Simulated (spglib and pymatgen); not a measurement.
Data:

```
Yb(Mo3Se4)2
1.0
    4.79183     2.76656     3.99798
   -4.79183     2.76656     3.99798
    0.00000    -5.53313     3.99798
Yb Mo Se
1 6 8
Direct
  0.00000   0.00000   0.00000
  0.57683   0.44121   0.76400
  0.42317   0.55879   0.23600
  0.76400   0.57683   0.44121
  0.23600   0.42317   0.55879
  0.44121   0.76400   0.57683
  0.55879   0.23600   0.42317
  0.76083   0.76083   0.76083
  0.23917   0.23917   0.23917
  0.62472   0.87690   0.24778
  0.37528   0.12310   0.75222
  0.24778   0.62472   0.87690
  0.75222   0.37528   0.12310
  0.87690   0.24778   0.62472
  0.12310   0.75222   0.37528
```

Task: What is the symmetry of this crystal? Give space group, standard cell and sites.

Result: Trigonal, point group -3, Pearson symbol hR15; the primitive cell holds 15 atoms. Sites, in one of the equivalent choices of origin:

Space group R-3, hexagonal axes (No. 148); a = 9.5837 Å, b = 9.5837 Å, c = 11.9939 Å, α = 90.00°, β = 90.00°, γ = 120.00°

| atom | site | symmetry | x | y | z |
|---|---|---|---|---|---|
| Yb | 3a | -3. | 0.0000 | 0.0000 | 0.0000 |
| Mo | 18f | 1 | 0.0172 | 0.1700 | 0.4060 |
| Se | 6c | 3. | 0.0000 | 0.0000 | 0.2392 |
| Se | 18f | 1 | 0.3749 | 0.0020 | 0.2498 |

The structure is the DFT-relaxed one (GGA, GGA+U or r2SCAN) of Materials Project entry mp-1103921. Worked out with spglib and pymatgen to 0.01 Å.
